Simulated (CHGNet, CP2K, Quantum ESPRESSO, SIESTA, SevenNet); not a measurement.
# Counterpoise by hand: graphene on Cu(111) (48 atoms), CP2K double zeta, PBE+D3(BJ)

The cell holds 48 atoms (32 Cu and 16 C). Recipe: 1 layer(s) of graphene at its own lattice constant on a slab of Cu(111) strained in the plane by up to 4.0 % to a common cell of 42 Å^2; gaps of 3.25 Å as starting values, 15 Å of vacuum, lowest layers held; not relaxed, displaced by a Gaussian of 0.01 Å. Lattice constants are starting values near those of PBE.

Calculated with CP2K 2026.2: PBE+D3(BJ); DZVP-MOLOPT-SR, GTH-PBE potentials, 800 Ry; k-points 1×2×1. All runs use one cell and frozen positions; the face is 42.17 Å².

```
                                              run  free energy (eV)
                                       whole cell        -44395.173
                                 lower part alone        -41912.376
                                 upper part alone         -2481.196
lower part, with the upper part's basis functions        -41912.400
upper part, with the lower part's basis functions         -2481.304
```

**Question.** Find the interaction energy per area with and without counterpoise, and the basis set superposition error of each part.

Worked:

Uncorrected: -44395.173 − (-41912.376) − (-2481.196) = -1.601 eV, or -38.0 meV/Å².

The added functions change the lower part by -41912.400 − (-41912.376) = -0.024 eV and the upper part by -2481.304 − (-2481.196) = -0.108 eV, both downwards, as a larger basis should.

Counterpoise: -44395.173 − (-41912.400) − (-2481.304) = -1.469 eV, or -34.8 meV/Å².

A plane-wave run of the same three cells (Quantum ESPRESSO, PBE+D3(BJ); plane waves, SSSP efficiency, 60/480 Ry; k-points 1×2×1), whose basis doesn't follow the atoms, gives -1.437 eV, or -34.1 meV/Å². The uncorrected value lies 3.9 meV/Å² from it and the corrected one 0.7, on the same side. The dispersion terms, which don't depend on the basis, add -41.0 meV/Å² here and -39.8 in the plane-wave runs, so the programs' settings for them differ; with each taken off, the corrected value is 6.1 against 5.7 meV/Å².

Limits: the two programs also differ in potentials, and the geometry isn't a DFT minimum.

Measured cost of this study's runs, whether or not they are used above, on shared hosts:

| program | run | level | formula | atoms | k-mesh | basis | hardware | runs | wall time |
| --- | --- | --- | --- | --- | --- | --- | --- | --- | --- |
| Quantum ESPRESSO's pw.x | SCF | PBE+D3(BJ) | Cu2C; Cu; C | 16 to 48 | 1×2×1 | – | 4 MPI ranks of Arm Neoverse V2 | 3 | 1.7 to 17 min each |

[Logs are printed without paths, hosts, clocks, repeated set-up lines and the standing remarks that a program may print on its own settings, such as how far it seeks lower states.]

[Hosts, paths, dates, database ids (printed as entryN), source tags and the programs' standing remarks are cut or masked in the printed files.]

[This study's Quantum ESPRESSO runs used version 7.5.]
